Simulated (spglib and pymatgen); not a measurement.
Space group Pnma (No. 62); a = 12.120 Å, b = 4.094 Å, c = 17.351 Å, α = β = γ = 90.00°

```json
[
 {"atom": "Ce", "site": "4c", "symmetry": ".m.", "x": "0.1367", "y": "0.2500", "z": "0.5944"},
 {"atom": "Ce", "site": "4c", "symmetry": ".m.", "x": "0.0243", "y": "0.7500", "z": "0.1794"},
 {"atom": "In", "site": "4c", "symmetry": ".m.", "x": "0.1909", "y": "0.2500", "z": "0.3606"},
 {"atom": "Cu", "site": "4c", "symmetry": ".m.", "x": "0.0793", "y": "0.2500", "z": "0.9953"},
 {"atom": "Se", "site": "4c", "symmetry": ".m.", "x": "0.1067", "y": "0.7500", "z": "0.4643"},
 {"atom": "Se", "site": "4c", "symmetry": ".m.", "x": "0.2368", "y": "0.2500", "z": "0.7680"},
 {"atom": "Se", "site": "4c", "symmetry": ".m.", "x": "0.4819", "y": "0.2500", "z": "0.1956"},
 {"atom": "Se", "site": "4c", "symmetry": ".m.", "x": "0.1832", "y": "0.2500", "z": "0.1137"},
 {"atom": "Se", "site": "4c", "symmetry": ".m.", "x": "0.4011", "y": "0.2500", "z": "0.4206"}
]
```

Primitive lattice vectors (Å):
```
12.1195   0.0000   0.0000
 0.0000   4.0940   0.0000
 0.0000   0.0000  17.3505
```

Problem. Give the reciprocal lattice vectors (with 2π) and the volume of the Brillouin zone.

Solution. rows in 1/Å:
```
0.5184  0.0000  0.0000
0.0000  1.5347  0.0000
0.0000  0.0000  0.3621
```

Zone volume 0.2881 Å⁻³.

Problem. Reduce the Γ-centred 4×11×3 Monkhorst–Pack mesh by symmetry and time reversal: how many points are left?

Solution. 36 of 132.

Coordinates from mp-642448 of the Materials Project (computed, not measured). (spglib and pymatgen; tolerance 0.01 Å.)
